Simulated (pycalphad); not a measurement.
Computed with pycalphad from the COST 507 light-alloy database (1999), at 1 atm. These are 1990s assessments: newer ones move some temperatures and phases. Diffusion is slow at the low end, where real alloys seldom reach equilibrium.

Molar enthalpy of Zn-1.68Cu (at.%) in equilibrium (SER reference):

```json
[
 {"T (K)": "850", "H (kJ/mol)": "22.51", "phases": "liquid"},
 {"T (K)": "825", "H (kJ/mol)": "21.72", "phases": "liquid"},
 {"T (K)": "800", "H (kJ/mol)": "20.94", "phases": "liquid"},
 {"T (K)": "775", "H (kJ/mol)": "20.16", "phases": "liquid"},
 {"T (K)": "750", "H (kJ/mol)": "19.37", "phases": "liquid"},
 {"T (K)": "725", "H (kJ/mol)": "18.59", "phases": "liquid"},
 {"T (K)": "700", "H (kJ/mol)": "17.81", "phases": "liquid"},
 {"T (K)": "675", "H (kJ/mol)": "10.03", "phases": "hcp (Zn)"},
 {"T (K)": "650", "H (kJ/mol)": "9.29", "phases": "hcp (Zn) + hcp"},
 {"T (K)": "625", "H (kJ/mol)": "8.54", "phases": "hcp (Zn) + hcp"},
 {"T (K)": "600", "H (kJ/mol)": "7.81", "phases": "hcp (Zn) + hcp"},
 {"T (K)": "575", "H (kJ/mol)": "7.08", "phases": "hcp (Zn) + hcp"},
 {"T (K)": "550", "H (kJ/mol)": "6.35", "phases": "hcp (Zn) + hcp"},
 {"T (K)": "525", "H (kJ/mol)": "5.64", "phases": "hcp (Zn) + hcp"},
 {"T (K)": "500", "H (kJ/mol)": "4.94", "phases": "hcp (Zn) + hcp"},
 {"T (K)": "475", "H (kJ/mol)": "4.24", "phases": "hcp (Zn) + hcp"},
 {"T (K)": "450", "H (kJ/mol)": "3.55", "phases": "hcp (Zn) + hcp"},
 {"T (K)": "425", "H (kJ/mol)": "2.87", "phases": "hcp (Zn) + hcp"},
 {"T (K)": "400", "H (kJ/mol)": "2.20", "phases": "hcp (Zn) + hcp"},
 {"T (K)": "375", "H (kJ/mol)": "1.53", "phases": "hcp (Zn) + hcp"},
 {"T (K)": "350", "H (kJ/mol)": "0.87", "phases": "hcp (Zn) + hcp"},
 {"T (K)": "325", "H (kJ/mol)": "0.22", "phases": "hcp (Zn) + hcp"},
 {"T (K)": "300", "H (kJ/mol)": "-0.42", "phases": "hcp (Zn) + hcp"}
]
```

Cooling from 700 K to 675 K, across the freezing range, releases 7.8 kJ/mol, or 119 J/g. The slope is 31 J/(mol K) in the liquid and 30 J/(mol K) just below the solidus, where it includes any heat of precipitation. Liquidus 694 K, solidus 694 K. Changes were sought between steps of 25 K, so a narrower field can be missed.

In Cu-Zn the hcp model also describes the ε phase near CuZn₄.
